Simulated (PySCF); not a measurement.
Gas-phase reaction: GaNH2 + NH3 = GaH3 + 2 NH

Method: PySCF energies (xtb for GFN2) plus ideal-gas RRHO corrections (1 bar). † marks an energy on the PBE0/def2-TZVP geometry and frequencies; other levels use their own. MP2 and CCSD(T) freeze the core. 6-31G* has spherical d functions here. Open shells (unrestricted): NH (multiplicity 3); the rest are closed-shell singlets. GFN2 has no spin-polarisation term. B3LYP is the form with VWN-RPA correlation. Ga: all electrons, no relativistic terms. GaNH2, GaH3: computed as isolated molecules; such fragments, hydroxides, amides, oligomers or adducts are transient or little studied in the gas. MP2 isn't extrapolated to the basis-set limit; its ΔH°(298 K) is 759.0 kJ in def2-SVP and 819.0 kJ in def2-TZVPP. CCSD(T) isn't extrapolated to the basis-set limit; its ΔH°(298 K) is 716.5 kJ in def2-SVP and 761.5 kJ in def2-TZVPP. The harmonic model lacks anharmonicity and excited electronic states, which grow with temperature; levels with a mode under 35 cm⁻¹ are left out.

| level | ΔE electronic, kJ | ΔH°(298 K), kJ | ΔS°(298 K), J/K | ΔG°(1200 K), kJ |
|---|---|---|---|---|
| B3LYP/6-31G* | 813 | 754 | 136 | 579 |
| CCSD(T)/def2-TZVPP† | 818 | 762 | 137 | 586 |
| GFN2-xTB | 1286 | 1227 | 137 | 1049 |
| HF/def2-TZVP† | 497 | 440 | 137 | 265 |
| M06-2X/def2-TZVP† | 867 | 810 | 137 | 635 |
| MP2/def2-SVP† | 816 | 759 | 137 | 584 |
| PBE/def2-SVP | 879 | 824 | 137 | 650 |
| PBE0/def2-QZVP† | 847 | 791 | 137 | 616 |
| PBE0/def2-SVP† | 831 | 774 | 137 | 599 |
ΔH° is lowest at HF/def2-TZVP† and highest at GFN2-xTB. No reference value is set beside these.
